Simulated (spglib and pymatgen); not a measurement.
## CrNi3 structure problem

The cell below is in an arbitrary setting: basis, origin, orientation and order of atoms are not standard.

```
CrNi3
1.0
    3.54456     3.54456     0.00000
    0.00000     0.00000    -3.54456
    0.00000     3.54456     3.54456
Cr Ni
1 3
Cartesian
  2.60128   3.83178  -1.13890
  0.82900   3.83178   0.63338
  0.82900   2.05950  -1.13890
  2.60128   5.60406   0.63338
```

Q: What is the symmetry of this crystal? Give space group, standard cell and sites.

A: Cubic, point group m-3m, Pearson symbol cP4, Cu3Au type structure; the primitive cell holds 4 atoms. Sites, in one of the equivalent choices of origin:

Space group Pm-3m (No. 221); a = b = c = 3.545 Å, α = β = γ = 90.00°

```csv
atom,site,symmetry,x,y,z
Cr,1a,m-3m,0.0000,0.0000,0.0000
Ni,3c,4/mm.m,0.0000,0.5000,0.5000
```

Coordinates from mp-1007974 of the Materials Project (computed, not measured). (spglib and pymatgen; tolerance 0.01 Å.)
